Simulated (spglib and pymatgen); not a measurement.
An unreduced description of a crystal follows.

```xyz
10
Lattice="-2.7584 -1.5926 -4.8737 0.0000 -3.1851 4.8737 -2.7584 -1.5926 9.7474" Properties=species:S:1:pos:R:3 pbc="T T T"
O     -3.3545    -4.7318     6.3469
O     -3.4793    -5.0512    11.2206
O     -2.5896    -3.4070    -0.9637
O     -2.3754    -3.1393     3.9100
O     -3.1403    -1.8144    -3.4005
O     -2.2507    -3.4586     8.7837
Pb    -4.2441    -3.3349     7.9078
Pb    -1.4858    -1.7424     5.4709
Zn    -1.4858    -1.7424     2.2865
Zn    -4.2442    -3.3349     4.7234
```

What is the symmetry of this crystal? Give space group, standard cell and sites.

Trigonal, point group 3m, Pearson symbol hR10; the primitive cell holds 10 atoms. Sites, in one of the equivalent choices of origin:

Space group R3c, hexagonal axes (No. 161); a = 5.517 Å, b = 5.517 Å, c = 14.621 Å, α = 90.00°, β = 90.00°, γ = 120.00°

```tsv
atom	site	symmetry	x	y	z
Zn	6a	3.	0.0000	0.0000	0.0000
Pb	6a	3.	0.0000	0.0000	0.2822
O	18b	1	0.3743	0.0259	0.2223
```

Structure: Materials Project mp-1078329, relaxed with DFT. (spglib and pymatgen; tolerance 0.01 Å.)
